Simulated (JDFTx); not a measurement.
System: Cd2Hg(001) (I4/mmm bulk; lattice of mp-11299, not re-optimised at this level), 1x1 cell of 6 atoms in 6 planes (Cd outermost, slab composition Cd4Hg2), area 16.14 Å² a face, 7.5 Å between the outermost planes in a cell 23.1 Å high; k mesh 6×6×1, Fermi width 0.01 Ha, no spin polarisation. Whether this polymorph is the ambient one wasn't checked.

Profiles through the double layer of this slab, charged, in linear PCM (GLSSA13), water, 1 M NaF; PBE, GBRV ultrasoft potentials, plane waves to 20/100 Ha, a modified build of JDFTx. z is the height above the outermost atoms, φ the plane-averaged electrostatic potential energy of an electron (zero in the bulk liquid), ρ_b the bound charge of solvent and ions, s the cavity shape function (0 in the solid, 1 in the liquid).

```json
[
 {"z (Å)": "0.89", "n (e/Å³)": "0.1010", "s": "0.00", "φ (eV)": "-0.598", "ρ_b (10⁻³ e/Å³)": "1.02"},
 {"z (Å)": "1.35", "n (e/Å³)": "0.0326", "s": "0.00", "φ (eV)": "-0.113", "ρ_b (10⁻³ e/Å³)": "3.85"},
 {"z (Å)": "1.81", "n (e/Å³)": "0.0128", "s": "0.04", "φ (eV)": "0.112", "ρ_b (10⁻³ e/Å³)": "6.18"},
 {"z (Å)": "2.27", "n (e/Å³)": "0.0052", "s": "0.21", "φ (eV)": "0.089", "ρ_b (10⁻³ e/Å³)": "5.52"},
 {"z (Å)": "2.73", "n (e/Å³)": "0.0021", "s": "0.62", "φ (eV)": "0.064", "ρ_b (10⁻³ e/Å³)": "2.69"},
 {"z (Å)": "3.20", "n (e/Å³)": "0.0009", "s": "0.95", "φ (eV)": "0.054", "ρ_b (10⁻³ e/Å³)": "1.03"},
 {"z (Å)": "3.66", "n (e/Å³)": "0.0004", "s": "1.00", "φ (eV)": "0.047", "ρ_b (10⁻³ e/Å³)": "0.42"},
 {"z (Å)": "4.12", "n (e/Å³)": "0.0002", "s": "1.00", "φ (eV)": "0.040", "ρ_b (10⁻³ e/Å³)": "0.19"},
 {"z (Å)": "4.58", "n (e/Å³)": "0.0001", "s": "1.00", "φ (eV)": "0.035", "ρ_b (10⁻³ e/Å³)": "0.09"},
 {"z (Å)": "5.04", "n (e/Å³)": "0.0000", "s": "1.00", "φ (eV)": "0.030", "ρ_b (10⁻³ e/Å³)": "0.05"},
 {"z (Å)": "5.51", "n (e/Å³)": "0.0000", "s": "1.00", "φ (eV)": "0.026", "ρ_b (10⁻³ e/Å³)": "0.03"},
 {"z (Å)": "5.97", "n (e/Å³)": "0.0000", "s": "1.00", "φ (eV)": "0.022", "ρ_b (10⁻³ e/Å³)": "0.02"},
 {"z (Å)": "6.43", "n (e/Å³)": "0.0000", "s": "1.00", "φ (eV)": "0.019", "ρ_b (10⁻³ e/Å³)": "0.01"},
 {"z (Å)": "6.89", "n (e/Å³)": "0.0000", "s": "1.00", "φ (eV)": "0.016", "ρ_b (10⁻³ e/Å³)": "0.01"},
 {"z (Å)": "7.35", "n (e/Å³)": "0.0000", "s": "1.00", "φ (eV)": "0.014", "ρ_b (10⁻³ e/Å³)": "0.01"}
]
```

Is the electrode positively or negatively charged, and roughly by how much?

Negatively: σ = -15.7 μC/cm² per face. The liquid's bound charge is of the opposite sign overall, and far from the surface φ decays with the screening length (3.0 Å).
